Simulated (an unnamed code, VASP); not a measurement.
# Cross-check of NiPtS2 between VASP and the unnamed code, part 2 of 2

Wanted: the spread between two codes on one cell, functional and k mesh. The two relaxations start from unlike cells of this crystal (the structure described is the unnamed code's start), so only their ends are compared.

VASP 6.6.1 and the unnamed code.

So far: The starting structure; the unnamed code: relaxation of cell and atoms, PBE.

The structure was built from a prototype and need not be the compound's stable phase.

**3. VASP: relaxation of cell and atoms, PBE**

Level of this step: PBE, zero-moment start; plane waves and PAW (Pt, Ni, S) (VASP).

Its own start cell and the same functional, mesh and smearing now go to VASP, with its own data sets.

Lines of VASP's logs that name or quote its potential files are left out.

INCAR reads:

```
SYSTEM = NiPtS2
PREC = Accurate
ENCUT = 600
EDIFF = 1E-07
NELM = 200
ISMEAR = -1
SIGMA = 0.05
LREAL = .FALSE.
ALGO = Normal
GGA = PE
NBANDS = 24
ISPIN = 2
MAGMOM = 0 0 -0 -0
LASPH = .TRUE.
LMAXMIX = 4
LORBIT = 11
LWAVE = .FALSE.
LCHARG = .FALSE.
ISIF = 3
IBRION = 2
NSW = 80
EDIFFG = -0.005
GGA_COMPAT = .FALSE.
NELMIN = 4
KPAR = 2
```

POSCAR reads:

```
NiPtS2
1.0
    3.3184065773      0.0000000000      0.0000000000
    0.0000000000      3.5407196032      0.0000000000
    0.0000000000      0.0000000000      5.9422309516
Pt Ni S
1 1 2
Direct
    0.0000000000      0.5000000000      0.0000000000
    0.5000000000      0.0000000000      0.5000000834
    0.0000000000      0.0000000000      0.7424713440
    0.0000000000      0.0000000000      0.2575286560
```

KPOINTS reads:

```
Automatic mesh
0
Gamma
5 5 4
0 0 0
```

Potentials, in the order of the species: Pt, Ni and S (PBE family, release 64).

Started as:

```sh
mpirun -np 2 vasp_std
```

Numbers of over 12 decimals in the logs are rounded to 6 here.

Output:

```text
[banner, memory and clock lines left out]
running    2 mpi-ranks, on    1 nodes
 distrk:  each k-point on    1 cores,    2 groups
 distr:  one band on    1 cores,    1 groups

 POSCAR found type information on POSCAR PtNiS
 POSCAR found :  3 types and       4 ions
 LDA part: xc-table for (Slater+PW92), standard interpolation
 POSCAR, INCAR and KPOINTS ok, starting setup
 FFT: planning ... GRIDC
 FFT: planning ... GRID_SOFT
 FFT: planning ... GRID
 WAVECAR not read
 entering main loop
       N       E                     dE             d eps       ncg     rms          rms(c)
DAV:   1     0.227162382284E+03    0.22716E+03   -0.15765E+04  2592   0.151E+03
DAV:   2    -0.471599188338E+01   -0.23188E+03   -0.21234E+03  2808   0.319E+02
DAV:   3    -0.227422440817E+02   -0.18026E+02   -0.17415E+02  3272   0.945E+01
DAV:   4    -0.232091154886E+02   -0.46687E+00   -0.46608E+00  3144   0.155E+01
DAV:   5    -0.232238231694E+02   -0.14708E-01   -0.14705E-01  3328   0.287E+00    0.200E+01
DAV:   6    -0.251543977933E+02   -0.19306E+01   -0.18360E+01  2904   0.902E+01    0.217E+01
DAV:   7    -0.214376096293E+02    0.37168E+01   -0.88658E+00  3064   0.919E+01    0.904E+00
DAV:   8    -0.213824761686E+02    0.55133E-01   -0.16074E+00  3128   0.946E+00    0.431E+00
DAV:   9    -0.213368670245E+02    0.45609E-01   -0.12631E-01  3696   0.421E+00    0.108E+00
DAV:  10    -0.213347571048E+02    0.21099E-02   -0.11945E-02  3888   0.155E+00    0.551E-01
DAV:  11    -0.213347146427E+02    0.42462E-04   -0.21923E-03  3296   0.367E-01    0.115E-01
DAV:  12    -0.213346850608E+02    0.29582E-04   -0.19007E-04  3648   0.250E-01    0.533E-02
DAV:  13    -0.213346855146E+02   -0.45384E-06   -0.17834E-05  3904   0.493E-02    0.301E-02
DAV:  14    -0.213346850560E+02    0.45859E-06   -0.10351E-05  3736   0.301E-02    0.848E-03
DAV:  15    -0.213346852743E+02   -0.21827E-06   -0.14197E-06  3936   0.212E-02    0.718E-03
DAV:  16    -0.213346852844E+02   -0.10122E-07   -0.78446E-07  3368   0.172E-02
   1 F= -.21334685E+02 E0= -.21332480E+02  d E =-.213347E+02  mag=     0.0000
 curvature:   0.00 expect dE= 0.000E+00 dE for cont linesearch  0.000E+00
 trial: gam= 0.00000 g(F)=  0.280E-05 g(S)=  0.104E-04 ort = 0.000E+00 (trialstep = 0.100E+01)
 search vector abs. value=  0.131E-04
 bond charge predicted
       N       E                     dE             d eps       ncg     rms          rms(c)
DAV:   1    -0.213348132278E+02   -0.12795E-03   -0.17960E-03  3128   0.468E-01    0.967E-02
DAV:   2    -0.213349553421E+02   -0.14211E-03   -0.12107E-03  3144   0.824E-01    0.152E-01
DAV:   3    -0.213346985488E+02    0.25679E-03   -0.55167E-04  3112   0.683E-01    0.347E-02
DAV:   4    -0.213346890370E+02    0.95118E-05   -0.35254E-05  3544   0.801E-02    0.160E-02
DAV:   5    -0.213346879037E+02    0.11333E-05   -0.48827E-06  3904   0.258E-02    0.808E-03
DAV:   6    -0.213346882440E+02   -0.34031E-06   -0.34081E-07  2928   0.471E-03    0.446E-03
DAV:   7    -0.213346885336E+02   -0.28961E-06   -0.71087E-08  2128   0.749E-03    0.566E-04
DAV:   8    -0.213346884949E+02    0.38748E-07   -0.43614E-08  1688   0.237E-03
   2 F= -.21334688E+02 E0= -.21332501E+02  d E =-.321044E-05  mag=     0.0000
 trial-energy change:   -0.000003  1 .order   -0.000004   -0.000013    0.000006
 step:   0.6610(harm=  0.6927)  dis= 0.00017  next Energy=   -21.334690 (dE=-0.422E-05)
 bond charge predicted
       N       E                     dE             d eps       ncg     rms          rms(c)
DAV:   1    -0.213347045201E+02   -0.15987E-04   -0.20801E-04  3072   0.160E-01    0.328E-02
DAV:   2    -0.213347206836E+02   -0.16164E-04   -0.13908E-04  3104   0.280E-01    0.514E-02
DAV:   3    -0.213346913929E+02    0.29291E-04   -0.63234E-05  3024   0.230E-01    0.118E-02
DAV:   4    -0.213346901157E+02    0.12772E-05   -0.40296E-06  3488   0.272E-02    0.545E-03
DAV:   5    -0.213346897062E+02    0.40957E-06   -0.55876E-07  3240   0.872E-03    0.268E-03
DAV:   6    -0.213346895459E+02    0.16029E-06   -0.36634E-08  1624   0.162E-03    0.141E-03
DAV:   7    -0.213346894239E+02    0.12195E-06   -0.89259E-09  1536   0.230E-03    0.179E-04
DAV:   8    -0.213346894275E+02   -0.35998E-08   -0.75310E-09  1528   0.863E-04
   3 F= -.21334689E+02 E0= -.21332496E+02  d E =-.414312E-05  mag=    -0.0000
 curvature:  -0.34 expect dE=-0.146E-05 dE for cont linesearch -0.663E-07
 trial: gam= 0.44443 g(F)=  0.639E-06 g(S)=  0.361E-05 ort =-0.159E-05 (trialstep = 0.932E+00)
 search vector abs. value=  0.543E-05
 reached required accuracy - stopping structural energy minimisation
```

OUTCAR, selected parts (step 3):

```text
ion  position               nearest neighbor table
   1  0.000  0.500  0.000-   3 2.34   4 2.34   3 2.34   4 2.34
   2  0.500  0.000  0.500-   3 2.20   3 2.20   4 2.20   4 2.20
   3  0.000  0.000  0.742-   2 2.20   2 2.20   1 2.34   1 2.34
   4  0.000  0.000  0.258-   2 2.20   2 2.20   1 2.34   1 2.34

  LATTYP: Found a simple orthorhombic cell.
 ALAT       =     3.3184065773
 B/A-ratio  =     1.0669939083
 C/A-ratio  =     1.7906880345

 Subroutine GETGRP returns: Found  8 space group operations
 (whereof  8 operations were pure point group operations)

The static configuration has the point symmetry D_2h.

 Found     27 irreducible k-points:

   k-points           NKPTS =     27   k-points in BZ     NKDIM =     27   number of bands    NBANDS=     24

   dimension x,y,z NGX =    28 NGY =   28 NGZ =   48
   dimension x,y,z NGXF=    56 NGYF=   56 NGZF=   96

   ENCUT  =  600.0 eV  44.10 Ry    6.64 a.u.   6.63  7.07 11.87*2*pi/ulx,y,z

   NELECT =      32.0000    total number of electrons

 k-points in reciprocal lattice and weights: Automatic mesh
   0.00000000  0.00000000  0.00000000       0.010
   0.20000000  0.00000000  0.00000000       0.020
   0.40000000  0.00000000  0.00000000       0.020
   0.00000000  0.20000000  0.00000000       0.020
   0.20000000  0.20000000  0.00000000       0.040
   0.40000000  0.20000000  0.00000000       0.040
   0.00000000  0.40000000  0.00000000       0.020
   0.20000000  0.40000000  0.00000000       0.040
   0.40000000  0.40000000  0.00000000       0.040
[...]
0.20000000  0.40000000  0.50000000       0.040
   0.40000000  0.40000000  0.50000000       0.040

 average (electrostatic) potential at core
       1 -67.5235       2 -84.8370       3 -86.0533       4 -86.0533

 E-fermi :   6.2855

 spin component 1
 k-point     1 :       0.0000    0.0000    0.0000
  band No.  band energies     occupation
    ...
     12       4.4734      1.00000
     13       5.0686      1.00000
     14       5.1604      1.00000
     15       5.1963      1.00000
     16       5.4477      1.00000
     17       8.8321      0.00000
     18       9.4098      0.00000
     19      10.0876      0.00000
     20      12.0991      0.00000
     21      12.9233      0.00000
    ...

 k-point     2 :       0.2000    0.0000    0.0000
  band No.  band energies     occupation
    ...
     12       4.8207      1.00000
     13       5.1028      1.00000
     14       5.1908      1.00000
     15       5.4824      1.00000
     16       5.5705      1.00000
     17       8.0353      0.00000
     18       9.3308      0.00000
     19      10.5853      0.00000
     20      11.3203      0.00000
     21      12.9070      0.00000
    ...

 k-point     3 :       0.4000    0.0000    0.0000
  band No.  band energies     occupation
    ...
     12       5.1150      1.00000
     13       5.1604      1.00000
     14       5.3085      1.00000
     15       5.7841      0.99996
     16       5.9464      0.99887
     17       8.0908      0.00000
     18       8.6704      0.00000
     19       9.1897      0.00000
     20      11.5102      0.00000
     21      14.0636      0.00000
    ...

 k-point     4 :       0.0000    0.2000    0.0000
  band No.  band energies     occupation
    ...
     12       4.8743      1.00000
     13       5.0606      1.00000
     14       5.3647      1.00000
     15       5.3823      1.00000
     16       5.7426      0.99998
     17       8.6037      0.00000
     18       8.6383      0.00000
     19      10.3107      0.00000
     20      11.3384      0.00000
     21      13.2009      0.00000
    ...

 k-point     5 :       0.2000    0.2000    0.0000
  band No.  band energies     occupation
    ...
     12       4.6443      1.00000
     13       4.9517      1.00000
     14       5.3792      1.00000
     15       5.5870      1.00000
     16       5.6283      1.00000
     17       7.7507      0.00000
     18       8.7282      0.00000
     19      10.5882      0.00000
     20      11.8155      0.00000
     21      12.4916      0.00000
    ...

 k-point     6 :       0.4000    0.2000    0.0000
  band No.  band energies     occupation
    ...
     12       4.7198      1.00000
     13       5.2733      1.00000
     14       5.2745      1.00000
     15       5.4122      1.00000
     16       6.0626      0.98856
     17       7.4759      0.00000
     18       8.9854      0.00000
     19       9.2660      0.00000
     20      11.3003      0.00000
     21      12.3849      0.00000
    ...

  Total        0.0040965      0.0015601      0.0167371     -0.0000000      0.0000000      0.0000000
  in kB        0.0940406      0.0358154      0.3842255     -0.0000000      0.0000000      0.0000000
  external PRESSURE =       0.1713605 kB  Pullay stress =       0.0000000 kB

  energy-cutoff  :      600.00
  volume of cell :       69.79
      direct lattice vectors                 reciprocal lattice vectors
     3.317858058  0.000000000  0.000000000     0.301399271 -0.000000000  0.000000000
     0.000000000  3.540176835  0.000000000     0.000000000  0.282471765  0.000000000
     0.000000000  0.000000000  5.941868206     0.000000000  0.000000000  0.168297237

 POSITION                                       TOTAL-FORCE (eV/Angst)
 -----------------------------------------------------------------------------------
      0.00000      1.77009      0.00000         0.000000      0.000000      0.000000
      1.65893      0.00000      2.97093        -0.000000      0.000000      0.000000
      0.00000      0.00000      4.41150         0.000000      0.000000     -0.002573
      0.00000      0.00000      1.53037        -0.000000     -0.000000      0.002573
 -----------------------------------------------------------------------------------
    total drift:                                0.000000      0.000000     -0.000043

  FREE ENERGIE OF THE ION-ELECTRON SYSTEM (eV)
  ---------------------------------------------------
  free  energy   TOTEN  =       -21.3346894275 eV

  energy  without entropy=      -21.3303022027  energy(sigma->0) =      -21.33249582

 reached required accuracy - stopping structural energy minimisation

 total charge
# of ion       s       p       d       tot
------------------------------------------
    1        0.683   0.573   8.118   9.374
    2        0.477   0.510   8.420   9.406
    3        1.324   2.346   0.000   3.670
    4        1.324   2.346   0.000   3.670
--------------------------------------------------
tot          3.807   5.775  16.537  26.120

 magnetization (x)
# of ion       s       p       d       tot
------------------------------------------
    1       -0.000  -0.000  -0.000  -0.000
    2        0.000   0.000   0.000   0.000
    3       -0.000  -0.000   0.000  -0.000
    4       -0.000  -0.000   0.000  -0.000
--------------------------------------------------
tot         -0.000  -0.000   0.000   0.000

[... 1 further part left out ...]
```

CONTCAR:

```
NiPtS2
   1.00000000000000
     3.3178580584009505    0.0000000000000000    0.0000000000000000
     0.0000000000000000    3.5401768346444422    0.0000000000000000
     0.0000000000000000    0.0000000000000000    5.9418682061451999
  Pt              Ni              S
     1     1     2
Direct
     0.0000000000000000    0.5000000000000000    0.0000000000000000
     0.5000000000000000    0.0000000000000000    0.5000000834000033
     0.0000000000000000    0.0000000000000000    0.7424424464525340
     0.0000000000000000    0.0000000000000000    0.2575575535474660
```

This run allows spin, but its moments start at zero, where symmetry between the spins tends to hold them, although Ni can carry a moment.

**4. Comparison**

Known differences besides the potentials themselves: the data sets hold 48 valence electrons in the unnamed code (on its default PAW (the set named soft_2) files) and 32 in VASP; the cutoff is 420 eV in the unnamed code and 600 eV in VASP; the unnamed code adds a Pulay correction to the stress that steers its cell, VASP none. Total energies have different zeros and are not compared.

The two programs side by side:

```csv
quantity,unnamed code,VASP,difference
volume (Å³),69.84,69.79,+0.07 %
"edge a after relaxation, in the typed setting (Å)",3.317,3.318,-0.02 %
"edge b after relaxation, in the typed setting (Å)",3.543,3.540,+0.07 %
"edge c after relaxation, in the typed setting (Å)",5.943,5.942,+0.02 %
```

**5. What came out**

| Property | Result |
| --- | --- |
| difference in volume (relaxation of cell and atoms, PBE) | 0.068 % |

What this shows: The difference in volume is 0.068 % (relaxation of cell and atoms, PBE), within the 1.2 % picked in this series as the mark of a large difference, as far as the stopping tolerances let one tell. The data sets hold unlike numbers of valence electrons (48 in the unnamed code and 32 in VASP), so part of the differences may come from the potentials. Such differences can come from data sets, numerical settings and the points named under the comparisons, not from the functional's error against experiment.

[Lines on the potential files, build, host, timing and source positions are cut from VASP's logs without a mark.]

[Logs are printed without paths, hosts, clocks, repeated set-up lines and the standing remarks that a program may print on its own settings, such as how far it seeks lower states.]

[Hosts, paths, dates, database ids (printed as entryN), source tags and the programs' standing remarks are cut or masked in the printed files.]

[VASP runs that did not converge can be left out without a line of their own.]
